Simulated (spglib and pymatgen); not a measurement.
## VS₂: a form to analyse

A powder of VS2 is trigonal.

Simulated powder pattern, Mo Kα, λ = 0.71073 Å (kinematic, ideal powder, no thermal factors, no anomalous dispersion; the 18 strongest lines at most, above 1 %, up to 2θ = 45°):

```csv
2θ (°),I/Imax (%)
6.63,91
14.59,26
16.95,100
18.22,8.9
21.25,18
22.95,38
25.12,30
26.01,14
26.77,7.3
28.54,8.9
30.46,16
34.28,10
37.03,15
38.92,5.7
39.88,13
42.44,5.6
42.97,9.6
44.25,4.6
```

Problem. Assign Miller indices and find the cell.

Solution. Centring R, a = b = 3.269 Å, c = 18.424 Å, α = β = 90.00°, γ = 120.00°. Lines: 6.63° (0003), 14.59° (1 0 -1 1), 16.95° (1 0 -1 4), 18.22° (0 1 -1 5), 21.25° (1 0 -1 7), 22.95° (0 1 -1 8), 25.12° (1 1 -2 0), 26.01° (1 1 -2 3), 26.77° (0 0 0 12), 28.54° (0 1 -1 11), 30.46° (0 2 -2 4), 34.28° (2 0 -2 8), 37.03° (1 1 -2 12), 38.92° (1 0 -1 16), 39.88° (2 1 -3 4), 42.44° (1 1 -2 15), 42.97° (1 2 -3 8), 44.25° (3 0 -3 0). The structure behind the pattern has space group R-3m, hexagonal axes (No. 166); the lines alone need not fix it.

Structure: Materials Project mp-1013526, relaxed with DFT. Worked out with spglib and pymatgen to 0.01 Å.
